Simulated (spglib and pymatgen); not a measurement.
## Sn2Rh3S2 in R-3m

Space group R-3m, hexagonal axes (No. 166); a = b = 5.695 Å, c = 13.319 Å, α = β = 90.00°, γ = 120.00°

```
atom  site  symmetry       x       y       z
----  ----  --------  ------  ------  ------
Sn      3a       -3m  0.0000  0.0000  0.0000
Sn      3b       -3m  0.0000  0.0000  0.5000
Rh      9d      .2/m  0.5000  0.5000  0.5000
S       6c        3m  0.0000  0.0000  0.2876
```

All Sn atoms are moved by 0.15 Å along [111], the rest is kept.

Question: Give the symmetry of the changed crystal and its independent sites.

Answer: Triclinic, point group 1 (order 1, from 12), Pearson symbol aP7. (No energy is implied.) Sites in one of the equivalent settings:

Space group P1 (No. 1); a = b = c = 5.5244 Å, α = β = γ = 62.05°

| atom | site | symmetry | x | y | z |
|---|---|---|---|---|---|
| Sn | 1a | 1 | 0.9896 | 0.9793 | 0.0000 |
| Sn | 1a | 1 | 0.4896 | 0.4793 | 0.5000 |
| Rh | 1a | 1 | 0.0000 | 0.0000 | 0.5000 |
| Rh | 1a | 1 | 0.0000 | 0.5000 | 0.0000 |
| Rh | 1a | 1 | 0.5000 | 0.0000 | 0.0000 |
| S | 1a | 1 | 0.7124 | 0.7124 | 0.7124 |
| S | 1a | 1 | 0.2876 | 0.2876 | 0.2876 |

Structure: Materials Project mp-1078054, relaxed with DFT. Analysis: spglib and pymatgen, 0.01 Å.
